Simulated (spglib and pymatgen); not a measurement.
Space group Pm-3m (No. 221); a = 4.987 Å, b = 4.987 Å, c = 4.987 Å, α = 90.00°, β = 90.00°, γ = 90.00°

| atom | site | symmetry | x | y | z |
|---|---|---|---|---|---|
| Ce | 3c | 4/mm.m | 0.0000 | 0.5000 | 0.5000 |
| Al | 1a | m-3m | 0.0000 | 0.0000 | 0.0000 |
| C | 1b | m-3m | 0.5000 | 0.5000 | 0.5000 |

**Question.** How many optical modes are there at Γ, of which symmetry, and which show in IR and Raman spectra?

**Answer.** Point group m-3m, 5 atoms in the primitive cell, 15 modes. Γ = 4T1u + T2u. Acoustic: T1u. IR active: 3T1u. Raman active: none. Silent: T2u. (Labels as in phonopy's character tables, standard setting.)

Coordinates from mp-10036 of the Materials Project (computed, not measured). Worked out with spglib and pymatgen to 0.01 Å.
